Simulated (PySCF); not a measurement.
Gas-phase reaction: N2 ⇌ 2 N

Method: PySCF energies (xtb for GFN2) plus ideal-gas RRHO corrections (1 bar). The comparison is the NASA 1993 polynomial table, which mixes measured and estimated data. † marks an energy on the PBE0/def2-TZVP geometry and frequencies; other levels use their own. 6-31G* has spherical d functions here. Open shells (unrestricted): N (multiplicity 4); the rest are closed-shell singlets. GFN2 has no spin-polarisation term. B3LYP is the form with VWN-RPA correlation.

Levels: a) M06-2X/def2-TZVP†; b) B3LYP/6-31G*; c) HF/6-31G*; d) GFN2-xTB; e) PBE0/def2-QZVP†.

Q: Order the levels by the distance of their ΔH°(298 K) from the table for this reaction, closest first.

A: a (-7 kJ), e (-14 kJ), b (-24 kJ), d (+494 kJ), c (-504 kJ)

The table gives 945 kJ. The order holds for this reaction alone, and for the 1993 entries, some of which have been revised since.
